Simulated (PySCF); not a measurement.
Gas-phase reaction: N2H2 + SiH4 ⇌ HSiNH2 + NH3

Energies from PySCF, thermal terms from the rigid-rotor harmonic-oscillator model, ideal gas at 1 bar. † marks an energy on the PBE0/def2-TZVP geometry and frequencies; other levels use their own. MP2 freezes the core. 6-31G* has spherical d functions here. All species are closed-shell singlets. B3LYP is the form with VWN-RPA correlation. HSiNH2: computed as isolated molecules; such fragments, hydroxides, amides, oligomers or adducts are transient or little studied in the gas. MP2 isn't extrapolated to the basis-set limit; its ΔH°(298 K) is -134.7 kJ in def2-SVP and -169.9 kJ in def2-TZVPP. The harmonic model lacks anharmonicity and excited electronic states, which grow with temperature; levels with a mode under 35 cm⁻¹ are left out. Internal rotation in HSiNH2 is treated as a harmonic vibration of one conformer, which makes the entropy rough.

```tsv
level	ΔE electronic, kJ	ΔH°(298 K), kJ	ΔS°(298 K), J/K	ΔG°(800 K), kJ
B3LYP/6-31G*	-146	-124	15	-137
BLYP/def2-TZVP†	-169	-146	15	-160
HF/6-31G*	-137	-116	15	-129
HF/def2-TZVP†	-161	-138	15	-151
M06-2X/def2-TZVP†	-194	-171	15	-185
MP2/def2-SVP†	-157	-135	15	-148
MP2/def2-TZVPP†	-193	-170	15	-183
PBE/def2-SVP	-155	-133	15	-146
PBE0/def2-TZVP	-182	-160	15	-173
r2SCAN/def2-TZVP†	-177	-155	15	-168
LDA/def2-TZVP†	-203	-180	15	-194
```
ΔH° is lowest at LDA/def2-TZVP† and highest at HF/6-31G*. No reference value is set beside these.
